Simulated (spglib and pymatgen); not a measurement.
## TmAsO4: one structure

This cell was written in a non-standard basis with a shifted origin.

```
TmAsO4
1.0
    6.27313    -2.22669    -6.56996
   -4.44146    -2.11044     3.13164
    2.43115     6.81627    -5.92474
As O Tm
2 8 2
Direct
  0.46836   0.62994   0.97544
  0.71836   0.12994   0.72544
  0.72364   0.14050   0.54736
  0.89644   0.11938   0.72016
  0.89644   0.85282   0.08688
  0.29028   0.64050   0.98072
  0.35692   0.40706   0.54736
  0.82980   0.35282   0.15352
  0.29028   0.90706   0.61400
  0.46308   0.61938   0.15352
  0.21836   0.12994   0.22544
  0.96836   0.62994   0.47544
```

**Question.** Reduce this cell to its standard setting and name the space group.

**Answer.** Tetragonal, point group 4/mmm, Pearson symbol tI24; the primitive cell holds 12 atoms. Sites, in one of the equivalent choices of origin:

Space group I4₁/amd, origin choice 1 (No. 141); a = b = 6.962 Å, c = 6.245 Å, α = β = γ = 90.00°

```tsv
atom	site	symmetry	x	y	z
Tm	4a	-4m2	0.0000	0.0000	0.0000
As	4b	-4m2	0.0000	0.0000	0.5000
O	16h	.m.	0.3166	0.0000	0.0719
```

Structure: Materials Project mp-771977, relaxed with DFT. Worked out with spglib and pymatgen to 0.01 Å.
